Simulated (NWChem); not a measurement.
System meant: C3H4F2Si; SMILES FC=C=C[SiH2]F

NWChem input:

```
start job
memory heap 200 mb stack 900 mb global 1100 mb
geometry units angstroms noautoz
  F     -0.486203    -3.180246     0.139931
  C      0.340351    -2.230929     0.581002
  C      0.474247    -1.065147    -0.004882
  C      0.597517     0.129740    -0.530633
  Si    -0.512144     1.531813     0.009326
  F      0.399717     2.717140     0.651188
  H      0.905549    -2.517387     1.473487
  H      1.353852     0.294250    -1.313162
  H     -1.219229     2.117715    -1.163180
  H     -1.456394     1.040205     1.045751
end
basis spherical
  F library def2-svp
  C library def2-svp
  Si library def2-svp
  H library def2-svp
end
dft
  xc xpbe96 cpbe96
  iterations 4
  mulliken
end
task dft energy
```

End of the output:

```
    Atom       Charge   Shell Charges
 -----------   ------   -------------------------------------------------------
    1 F    9     9.04   1.98  1.02  0.74  3.20  2.10  0.01
    2 C    6     6.00   1.96  0.60  0.31  1.87  1.09  0.17
    3 C    6     5.99   1.97  0.65  0.30  1.82  1.17  0.08
    4 C    6     6.23   1.97  0.63  0.34  1.91  1.33  0.06
    5 Si  14    13.44   2.00  1.93  0.66  0.33  5.81  1.26  0.97  0.49
    6 F    9     9.19   1.98  1.02  0.77  3.21  2.21  0.01
    7 H    1     0.97   0.63  0.27  0.07
    8 H    1     0.94   0.61  0.26  0.07
    9 H    1     1.10   0.65  0.43  0.02
   10 H    1     1.09   0.64  0.42  0.02

 center of mass
 --------------
 x =   0.00902969 y =  -0.02564797 z =   0.01746084

 moments of inertia (a.u.)
 ------------------
        1797.742357199378          -0.000000000000           0.000000000000
          -0.000000000000         175.859422567891          -0.000000000000
           0.000000000000          -0.000000000000        1833.271458084168

     Multipole analysis of the density
     ---------------------------------

     L   x y z        total         alpha         beta         nuclear
     -   - - -        -----         -----         ----         -------
     0   0 0 0     -0.000000    -27.000000    -27.000000     54.000000

     1   1 0 0      0.118490      0.059245      0.059245     -0.000000
     1   0 1 0     -0.160790     -0.080395     -0.080395     -0.000000
     1   0 0 1     -0.090991     -0.045495     -0.045495      0.000000

     2   2 0 0    -29.997025    -46.766932    -46.766932     63.536839
     2   1 1 0     -2.783693      6.875130      6.875130    -16.533953
     2   1 0 1     -0.169780      0.319418      0.319418     -0.808616
     2   0 2 0    -35.306725   -444.303409   -444.303409    853.300093
     2   0 1 1     -2.226218      3.944296      3.944296    -10.114810
     2   0 0 2    -29.414036    -37.929711    -37.929711     46.445386

 ------------------------------------------------------------------------
 dft energy failed                                                                                  0
 ------------------------------------------------------------------------
 ------------------------------------------------------------------------
  current input line :
    26: task dft energy
 ------------------------------------------------------------------------
 ------------------------------------------------------------------------
 This type of error is most commonly associated with calculations not reaching convergence criteria
 ------------------------------------------------------------------------
 For more information see the NWChem manual at https://nwchemgit.github.io

0:dft energy failed:Received an Error in Communication
```

Problem. What is wrong, and how is it mended?

Solution. The run did not converge; its last values are not results. Cause: the SCF was allowed too few iterations. This input runs:
```
start job
memory heap 200 mb stack 900 mb global 1100 mb
geometry units angstroms noautoz
  F     -0.486203    -3.180246     0.139931
  C      0.340351    -2.230929     0.581002
  C      0.474247    -1.065147    -0.004882
  C      0.597517     0.129740    -0.530633
  Si    -0.512144     1.531813     0.009326
  F      0.399717     2.717140     0.651188
  H      0.905549    -2.517387     1.473487
  H      1.353852     0.294250    -1.313162
  H     -1.219229     2.117715    -1.163180
  H     -1.456394     1.040205     1.045751
end
basis spherical
  * library def2-svp
end
dft
  xc xpbe96 cpbe96
  iterations 150
  mulliken
end
task dft energy
```
It converges to -605.05858 Ha (PBE/def2-SVP).
